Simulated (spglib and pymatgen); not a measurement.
Here is the system:

```xyz
30
Lattice="9.6378 0.0000 0.0000 0.0000 9.6378 0.0000 0.0000 0.0000 4.9774" Properties=species:S:1:pos:R:3 pbc="T T T"
Mo     1.0371     8.6007     2.4887
Mo     8.6007     1.0371     2.4887
Mo     5.8560     5.8560     0.0000
Mo     3.7818     3.7818     0.0000
Mo     3.5700     9.2567     2.4887
Mo     6.0678     0.3811     2.4887
Mo     5.2000     8.3889     0.0000
Mo     4.4378     1.2489     0.0000
Mo     8.3889     5.2000     0.0000
Mo     1.2489     4.4378     0.0000
Mo     0.3811     6.0678     2.4887
Mo     9.2567     3.5700     2.4887
Mo     3.1066     6.5312     1.2142
Mo     6.5312     3.1066     3.7632
Mo     7.9255     7.9255     3.7029
Mo     1.7123     1.7123     1.2745
Mo     6.5312     3.1066     1.2142
Mo     3.1066     6.5312     3.7632
Mo     1.7123     1.7123     3.7029
Mo     7.9255     7.9255     1.2745
Ru     4.8189     4.8189     2.4887
Ru     0.0000     0.0000     0.0000
Ru     4.1767     2.2600     2.4887
Ru     5.4611     7.3778     2.4887
Ru     2.5589     8.9956     0.0000
Ru     7.0789     0.6422     0.0000
Ru     8.9956     2.5589     0.0000
Ru     0.6422     7.0789     0.0000
Ru     7.3778     5.4611     2.4887
Ru     2.2600     4.1767     2.4887
```

### Question
Determine the space group and list the independent atoms.

### Answer
Tetragonal, point group 4/mmm, Pearson symbol tP30; the primitive cell holds 30 atoms. Sites, in one of the equivalent choices of origin:

Space group P4₂/mnm (No. 136); a = b = 9.638 Å, c = 4.977 Å, α = β = γ = 90.00°

| atom | site | symmetry | x | y | z |
|---|---|---|---|---|---|
| Mo | 4f | m.2m | 0.3924 | 0.3924 | 0.0000 |
| Mo | 8i | m.. | 0.1296 | 0.4605 | 0.0000 |
| Mo | 8j | ..m | 0.1777 | 0.1777 | 0.2561 |
| Ru | 2a | m.mm | 0.0000 | 0.0000 | 0.0000 |
| Ru | 8i | m.. | 0.0666 | 0.7345 | 0.0000 |

The structure is the DFT-relaxed one (GGA, GGA+U or r2SCAN) of Materials Project entry mp-1193202. Analysis: spglib and pymatgen, 0.01 Å.
